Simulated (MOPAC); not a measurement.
Job for MOPAC: PM7 on C6H4F2 (SMILES Fc1ccc(F)cc1).

```
PM7 1SCF PRECISE CHARGE=0 THREADS=1
C6H4F2

F      2.52476870 1    -0.99518118 1     0.01604436 1
C      1.26836250 1    -0.49994783 1     0.00806038 1
C      0.20228652 1    -1.38181289 1     0.01497376 1
C     -1.09084516 1    -0.87210286 1     0.00675586 1
C     -1.26836174 1     0.49994639 1    -0.00806080 1
F     -2.52476659 1     0.99518715 1    -0.01604409 1
C     -0.20228472 1     1.38181341 1    -0.01497400 1
C      1.09084378 1     0.87210382 1    -0.00675618 1
H      0.38610182 1    -2.44691608 1     0.02657763 1
H     -1.95205971 1    -1.52529083 1     0.01171947 1
H     -0.38610818 1     2.44691627 1    -0.02657733 1
H      1.95206279 1     1.52528463 1    -0.01171909 1
```

It printed:

```
*******************************************************************************
 **                                                                           **
 **                              MOPAC v23.2.5                                **
 **                                                                           **
 *******************************************************************************
 ** MOPAC's Digital Object Identifier: https://doi.org/10.5281/zenodo.6511958 **
 **                                                                           **
 ** Please cite the open-source release paper for use of this MOPAC version:  **
 ** J. E. Moussa and J. J. P. Stewart (2026)                                  **
 ** MOPAC: An open-source semiempirical molecular orbital program             **
 ** J. Open Source Softw., 11(119), 8025, https://doi.org/10.21105/joss.08025 **
 *******************************************************************************

                              PM7 CALCULATION RESULTS

 *******************************************************************************
 *  PM7        - The PM7 Hamiltonian to be used
 *
 *
 *
 *                 CHARGE ON SYSTEM = 0
 *
 *
 *
 *  PRECISE    - TIGHTER CRITERIA TO BE USED
 *  1SCF       - DO 1 SCF AND THEN STOP
 *  THREADS=1  - MULTI-THREADING NOT USED
 *  T=         - A TIME OF 172800.0 SECONDS REQUESTED
 *  DUMP=N     - RESTART FILE WRITTEN EVERY 7200.0 SECONDS REQUESTED
 *******************************************************************************
PM7 1SCF PRECISE CHARGE=0 THREADS=1
 C6H4F2

   ATOM   CHEMICAL          X               Y               Z
  NUMBER   SYMBOL      (ANGSTROMS)     (ANGSTROMS)     (ANGSTROMS)

     1       F          2.52476870  *  -0.99518118  *   0.01604436  *
     2       C          1.26836250  *  -0.49994783  *   0.00806038  *
     3       C          0.20228652  *  -1.38181289  *   0.01497376  *
     4       C         -1.09084516  *  -0.87210286  *   0.00675586  *
     5       C         -1.26836174  *   0.49994639  *  -0.00806080  *
     6       F         -2.52476659  *   0.99518715  *  -0.01604409  *
     7       C         -0.20228472  *   1.38181341  *  -0.01497400  *
     8       C          1.09084378  *   0.87210382  *  -0.00675618  *
     9       H          0.38610182  *  -2.44691608  *   0.02657763  *
    10       H         -1.95205971  *  -1.52529083  *   0.01171947  *
    11       H         -0.38610818  *   2.44691627  *  -0.02657733  *
    12       H          1.95206279  *   1.52528463  *  -0.01171909  *



          CARTESIAN COORDINATES

    NO.       ATOM           X           Y           Z

     1         F          2.5248     -0.9952      0.0160
     2         C          1.2684     -0.4999      0.0081
     3         C          0.2023     -1.3818      0.0150
     4         C         -1.0908     -0.8721      0.0068
     5         C         -1.2684      0.4999     -0.0081
     6         F         -2.5248      0.9952     -0.0160
     7         C         -0.2023      1.3818     -0.0150
     8         C          1.0908      0.8721     -0.0068
     9         H          0.3861     -2.4469      0.0266
    10         H         -1.9521     -1.5253      0.0117
    11         H         -0.3861      2.4469     -0.0266
    12         H          1.9521      1.5253     -0.0117

 General Reference for PM7:
 "Optimization of Parameters for Semiempirical Methods VI: More Modifications to the
 NDDO Approximations and Re-optimization of Parameters", J. J. P. Stewart, J. Mol. Mod., 1:32, 19 (2013)
 https://link.springer.com/article/10.1007/s00894-012-1667-x

           Empirical Formula: C6 H4 F2  =    12 atoms



      MOLECULAR POINT GROUP   :   D2h


      RHF CALCULATION, NO. OF DOUBLY OCCUPIED LEVELS = 21


 -------------------------------------------------------------------------------
 PM7 1SCF PRECISE CHARGE=0 THREADS=1
 C6H4F2



     1SCF WAS SPECIFIED, SO BFGS WAS NOT USED
     SCF FIELD WAS ACHIEVED


                              PM7 CALCULATION
                                                       MOPAC v23.2.5 Linux




          FINAL HEAT OF FORMATION =        -69.21539 KCAL/MOL =    -289.59720 KJ/MOL


          COSMO AREA              =        134.25 SQUARE ANGSTROMS
          COSMO VOLUME            =        124.92 CUBIC ANGSTROMS

          IONIZATION POTENTIAL    =         10.213236 EV
          HOMO LUMO ENERGIES (EV) =        -10.213 -0.642
          NO. OF FILLED LEVELS    =         21
          MOLECULAR WEIGHT        =        114.0944         POINT GROUP:  D2h

          MOLECULAR DIMENSIONS (Angstroms)

            Atom       Atom       Distance
            F     6    F     1     5.42774
            H    12    H    10     4.26991
            C     8    C     5     0.00000


          SCF CALCULATIONS        =          1





   ATOM   CHEMICAL          X               Y               Z
  NUMBER   SYMBOL      (ANGSTROMS)     (ANGSTROMS)     (ANGSTROMS)

     1       F          2.52476870  *  -0.99518118  *   0.01604436  *
     2       C          1.26836250  *  -0.49994783  *   0.00806038  *
     3       C          0.20228652  *  -1.38181289  *   0.01497376  *
     4       C         -1.09084516  *  -0.87210286  *   0.00675586  *
     5       C         -1.26836174  *   0.49994639  *  -0.00806080  *
     6       F         -2.52476659  *   0.99518715  *  -0.01604409  *
     7       C         -0.20228472  *   1.38181341  *  -0.01497400  *
     8       C          1.09084378  *   0.87210382  *  -0.00675618  *
     9       H          0.38610182  *  -2.44691608  *   0.02657763  *
    10       H         -1.95205971  *  -1.52529083  *   0.01171947  *
    11       H         -0.38610818  *   2.44691627  *  -0.02657733  *
    12       H          1.95206279  *   1.52528463  *  -0.01171909  *

                             CARTESIAN COORDINATES

   1    F        2.524768700    -0.995181180     0.016044360
   2    C        1.268362500    -0.499947830     0.008060380
   3    C        0.202286520    -1.381812890     0.014973760
   4    C       -1.090845160    -0.872102860     0.006755860
   5    C       -1.268361740     0.499946390    -0.008060800
   6    F       -2.524766590     0.995187150    -0.016044090
   7    C       -0.202284720     1.381813410    -0.014974000
   8    C        1.090843780     0.872103820    -0.006756180
   9    H        0.386101820    -2.446916080     0.026577630
  10    H       -1.952059710    -1.525290830     0.011719470
  11    H       -0.386108180     2.446916270    -0.026577330
  12    H        1.952062790     1.525284630    -0.011719090


           Empirical Formula: C6 H4 F2  =    12 atoms



      MOLECULAR POINT GROUP   :   D2h


                  EIGENVALUES
 -41.17988 -41.16899 -31.54634 -26.85933 -26.14881 -22.23058 -21.50484 -18.89420
 -17.68722 -17.07025 -16.98158 -16.72841 -16.18309 -15.62280 -15.18687 -14.71555
 -13.94756 -13.75990 -12.57865 -10.73594 -10.21324  -0.64208  -0.38682   1.82422
   2.28726   2.64670   3.65567   3.87771   3.99501   4.18717   4.46279   5.11906
   5.27827   5.58142   5.59006   5.63758


              NET ATOMIC CHARGES AND DIPOLE CONTRIBUTIONS

  ATOM NO.   TYPE          CHARGE      No. of ELECS.   s-Pop       p-Pop
    1          F          -0.167250        7.1673     1.96975     5.19751
    2          C           0.162748        3.8373     1.09162     2.74563
    3          C          -0.175107        4.1751     1.07771     3.09740
    4          C          -0.175107        4.1751     1.07771     3.09740
    5          C           0.162748        3.8373     1.09162     2.74563
    6          F          -0.167251        7.1673     1.96975     5.19751
    7          C          -0.175106        4.1751     1.07771     3.09740
    8          C          -0.175106        4.1751     1.07771     3.09740
    9          H           0.177358        0.8226     0.82264
   10          H           0.177358        0.8226     0.82264
   11          H           0.177358        0.8226     0.82264
   12          H           0.177358        0.8226     0.82264
 DIPOLE           X         Y         Z       TOTAL
 POINT-CHG.     0.000    -0.000     0.000     0.000
 HYBRID         0.000    -0.000     0.000     0.000
 SUM            0.000    -0.000     0.000     0.000


          ATOMIC ORBITAL ELECTRON POPULATIONS

     Atom    s        px        py        pz
    1  F   1.96975   1.34035   1.88759   1.96957
    2  C   1.09162   0.81562   0.94716   0.98286
    3  C   1.07771   0.97696   1.09666   1.02378
    4  C   1.07771   1.05303   1.02060   1.02377
    5  C   1.09162   0.81562   0.94716   0.98286
    6  F   1.96975   1.34035   1.88759   1.96957
    7  C   1.07771   0.97696   1.09666   1.02378
    8  C   1.07771   1.05303   1.02060   1.02377
    9  H   0.82264
   10  H   0.82264
   11  H   0.82264
   12  H   0.82264

 **********************
 *                    *
 * JOB ENDED NORMALLY *
 *                    *
 **********************




 == MOPAC DONE ==
```

The run finished.

Cost: around 0.020 core-seconds (rough).
